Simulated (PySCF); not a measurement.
Gas-phase reaction: 3 AlH2Cl + 2 AlF2 → 2 AlH3 + 3 AlCl + 2 F2

Energies from PySCF (xtb for GFN2), thermal terms from the rigid-rotor harmonic-oscillator model, ideal gas at 1 bar. † marks an energy on the PBE0/def2-TZVP geometry and frequencies; other levels use their own. MP2 and CCSD(T) freeze the core. Open shells (unrestricted): AlF2 (multiplicity 2); the rest are closed-shell singlets. GFN2 has no spin-polarisation term. AlH2Cl, AlH3: computed as isolated molecules; such fragments, hydroxides, amides, oligomers or adducts are transient or little studied in the gas. MP2 isn't extrapolated to the basis-set limit; its ΔH°(298 K) is 1767.4 kJ in def2-SVP and 1822.0 kJ in def2-TZVPP. CCSD(T) isn't extrapolated to the basis-set limit; its ΔH°(298 K) is 1633.7 kJ in def2-SVP and 1696.0 kJ in def2-TZVPP. The harmonic model lacks anharmonicity and excited electronic states, which grow with temperature; levels with a mode under 35 cm⁻¹ are left out.

| level | ΔE electronic, kJ | ΔH°(298 K), kJ | ΔS°(298 K), J/K | ΔG°(1600 K), kJ |
|---|---|---|---|---|
| CCSD(T)/def2-SVP† | 1644 | 1634 | 212 | 1302 |
| CCSD(T)/def2-TZVPP† | 1706 | 1696 | 212 | 1364 |
| GFN2-xTB | 1923 | 1911 | 200 | 1598 |
| M06-2X/def2-TZVP† | 1752 | 1743 | 212 | 1410 |
| MP2/def2-SVP† | 1777 | 1767 | 212 | 1435 |
| MP2/def2-TZVPP† | 1832 | 1822 | 212 | 1490 |
| PBE/def2-TZVP† | 1632 | 1623 | 212 | 1290 |
| PBE0/def2-SVP† | 1664 | 1654 | 212 | 1322 |
| r2SCAN/def2-TZVP† | 1779 | 1769 | 212 | 1436 |
| ωB97X-V/def2-TZVP† | 1717 | 1707 | 212 | 1375 |
ΔH° is lowest at PBE/def2-TZVP† and highest at GFN2-xTB. No reference value is set beside these.
